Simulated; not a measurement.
## FeGe: a form to analyse

FeGe: cubic, a = 2.8925 Å, b = 2.8925 Å, c = 2.8925 Å, α = 90.00°, β = 90.00°, γ = 90.00°.

Q: Give the spacings of the planes (1 2 -2) and (1 -1 0) and the angle between them.

A: d(1 2 -2) = 0.964 Å, d(1 -1 0) = 2.045 Å, angle between normals 103.6°; both lie in the zone [-2 -2 -3].

Q: Compute d for (1 0 -1) and (1 1 -1) and their interplanar angle.

A: d(1 0 -1) = 2.045 Å, d(1 1 -1) = 1.670 Å, angle between normals 35.3°; both lie in the zone [101].

Q: Give the spacings of the planes (0 1 -1) and (3 -2 3) and the angle between them.

A: d(0 1 -1) = 2.045 Å, d(3 -2 3) = 0.617 Å, angle between normals 138.9°; both lie in the zone [1 -3 -3].

Cell and atoms are relaxed ones (PBE, not spin-polarised, no dispersion term). These elements were put into this structure type; it need not be a real phase. By spglib and pymatgen, symprec 0.01 Å.
